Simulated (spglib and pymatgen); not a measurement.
Space group I4/mmm (No. 139); a = b = 4.6369 Å, c = 13.3314 Å, α = β = γ = 90.00°

```csv
atom,site,symmetry,x,y,z
Sr,2a,4/mmm,0.0000,0.0000,0.0000
In,4d,-4m2,0.0000,0.5000,0.2500
Hg,4e,4mm,0.0000,0.0000,0.3931
```

Q: Generate every atomic position in the conventional cell.

A: 10 atoms, in fractional coordinates:

| atom | x | y | z |
|---|---|---|---|
| Sr | 0.0000 | 0.0000 | 0.0000 |
| Sr | 0.5000 | 0.5000 | 0.5000 |
| In | 0.0000 | 0.5000 | 0.2500 |
| In | 0.0000 | 0.5000 | 0.7500 |
| In | 0.5000 | 0.0000 | 0.2500 |
| In | 0.5000 | 0.0000 | 0.7500 |
| Hg | 0.0000 | 0.0000 | 0.3931 |
| Hg | 0.0000 | 0.0000 | 0.6069 |
| Hg | 0.5000 | 0.5000 | 0.1069 |
| Hg | 0.5000 | 0.5000 | 0.8931 |

Structure: Materials Project mp-1068325, relaxed with DFT. Analysis: spglib and pymatgen, 0.01 Å.
